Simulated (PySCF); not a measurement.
Gas-phase reaction: 4 CCl3F + C → C2F4 + 3 CCl4

Method: PySCF energies (xtb for GFN2) plus ideal-gas RRHO corrections (1 bar). 'Table' is the NASA 1993 thermochemical table (part measured, part estimated). After a fit of one offset per element over all species, the range-separated, M06-2X, PBE0/def2-QZVP and CCSD(T)/def2-TZVPP enthalpies, where run, lie to one side of the table for C2F4 (-34 kJ/mol): a fault of the table's entry, another state or a shared error of the levels is possible; this was not checked at source. † marks an energy on the PBE0/def2-TZVP geometry and frequencies; other levels use their own. MP2 and CCSD(T) freeze the core. Open shells (unrestricted): C (multiplicity 3); the rest are closed-shell singlets. GFN2 has no spin-polarisation term. Spin-orbit splitting is ignored; it lowers the true energy and changes the entropy of C. B3LYP is the form with VWN-RPA correlation. MP2 isn't extrapolated to the basis-set limit. CCSD(T) isn't extrapolated to the basis-set limit. The table's entry may be an old estimate for CCl3F, C2F4 (not checked at source).

```csv
level,"ΔH°(298 K), kJ"
table,-523.0
B3LYP/def2-TZVP†,-502.8
CCSD(T)/def2-SVP†,-480.6
GFN2-xTB,-820.7
HF/def2-TZVP†,-311.7
M06-2X/def2-TZVP†,(withheld)
MP2/def2-SVP†,(withheld)
PBE/def2-SVP,(withheld)
PBE0/def2-SVP†,-535.7
LDA/def2-TZVP†,(withheld)
ωB97X-V/def2-TZVP†,-502.4
```

Q: Fill in the missing entries.

A: 
- M06-2X/def2-TZVP†, ΔH°(298 K), kJ: -517.4
- MP2/def2-SVP†, ΔH°(298 K), kJ: -507.4
- PBE/def2-SVP, ΔH°(298 K), kJ: -563.1
- LDA/def2-TZVP†, ΔH°(298 K), kJ: -635.4
